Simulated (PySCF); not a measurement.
Gas-phase reaction: CH₃SiH₃ + CH₃SiH ⇌ 2 CH₃SiH₂

Energies from PySCF, thermal terms from the rigid-rotor harmonic-oscillator model, ideal gas at 1 bar. † marks an energy on the PBE0/def2-TZVP geometry and frequencies; other levels use their own. MP2 and CCSD(T) freeze the core. Open shells (unrestricted): CH₃SiH₂ (multiplicity 2); the rest are closed-shell singlets. CH₃SiH, CH₃SiH₂: computed as isolated molecules; such fragments, hydroxides, amides, oligomers or adducts are transient or little studied in the gas. MP2 isn't extrapolated to the basis-set limit; its ΔH°(298 K) is 79.2 kJ in def2-SVP and 87.9 kJ in def2-TZVPP. CCSD(T) isn't extrapolated to the basis-set limit; its ΔH°(298 K) is 95.0 kJ in def2-SVP and 100.7 kJ in def2-TZVPP. The harmonic model lacks anharmonicity and excited electronic states, which grow with temperature; levels with a mode under 35 cm⁻¹ are left out. Internal rotation in CH₃SiH₃, CH₃SiH, CH₃SiH₂ is treated as a harmonic vibration of one conformer, which makes the entropy rough.

ΔH° and ΔS° at 298 K: BLYP/def2-TZVP† 95 kJ, 19 J/K; CCSD(T)/def2-TZVPP† 101 kJ, 19 J/K; MP2/def2-SVP† 79 kJ, 19 J/K; MP2/def2-TZVPP† 88 kJ, 19 J/K; PBE/def2-SVP 78 kJ, 18 J/K; ωB97M-V/def2-TZVP† 116 kJ, 19 J/K.

### Question
With the heat capacities included, give log10 K (1 bar) at 600, 800, 1000, 1800, 2000 K from BLYP/def2-TZVP†, CCSD(T)/def2-TZVPP†, MP2/def2-SVP†, MP2/def2-TZVPP†, PBE/def2-SVP, ωB97M-V/def2-TZVP†.

### Answer
```csv
T (K),BLYP/def2-TZVP†,CCSD(T)/def2-TZVPP†,MP2/def2-SVP†,MP2/def2-TZVPP†,PBE/def2-SVP,ωB97M-V/def2-TZVP†
600,-7.3,-7.7,-5.9,-6.6,-5.8,-9.1
800,-5.2,-5.5,-4.1,-4.7,-4.1,-6.5
1000,-3.9,-4.2,-3.1,-3.6,-3.1,-5.0
1800,-1.7,-1.9,-1.2,-1.5,-1.3,-2.3
2000,-1.4,-1.6,-1.0,-1.2,-1.0,-2.0
```
